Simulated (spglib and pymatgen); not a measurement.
# Nb$_{6}$Sn$_{5}$ in Immm

Space group Immm (No. 71); a = 5.6761 Å, b = 9.2847 Å, c = 16.9280 Å, α = 90.00°, β = 90.00°, γ = 90.00°

```tsv
atom	site	symmetry	x	y	z
Nb	4i	mm2	0.0000	0.0000	0.3459
Nb	4e	2mm	0.2415	0.0000	0.0000
Nb	8k	-1	0.2500	0.2500	0.2500
Nb	8l	m..	0.0000	0.2709	0.0843
Sn	4i	mm2	0.0000	0.0000	0.1676
Sn	4j	mm2	0.0000	0.5000	0.2054
Sn	4f	2mm	0.2445	0.0000	0.5000
Sn	8l	m..	0.0000	0.3068	0.3960
```

Problem. Describe the stacking of atomic layers parallel to (001) and the surface mesh of an ideal cut.

Solution. Surface mesh 5.676 Å × 9.285 Å, angle 90.0°, area 52.70 Å². The stacking repeats (up to a lateral shift) every 8.464 Å. Layers (atoms within 0.1 Å grouped), per mesh:

```tsv
layer	height (Å)	atoms	gap to next (Å)
1	0.00	Nb2 Sn2	1.43
2	1.43	Nb2	0.33
3	1.76	Sn2	0.85
4	2.61	Nb	0.23
5	2.84	Sn	0.64
6	3.48	Sn	0.75
7	4.23	Nb4	0.75
8	4.99	Sn	0.64
9	5.63	Sn	0.23
10	5.86	Nb	0.85
11	6.70	Sn2	0.33
12	7.04	Nb2	1.43
```

Structure: Materials Project mp-1192223, relaxed with DFT. Worked out with spglib and pymatgen to 0.01 Å.
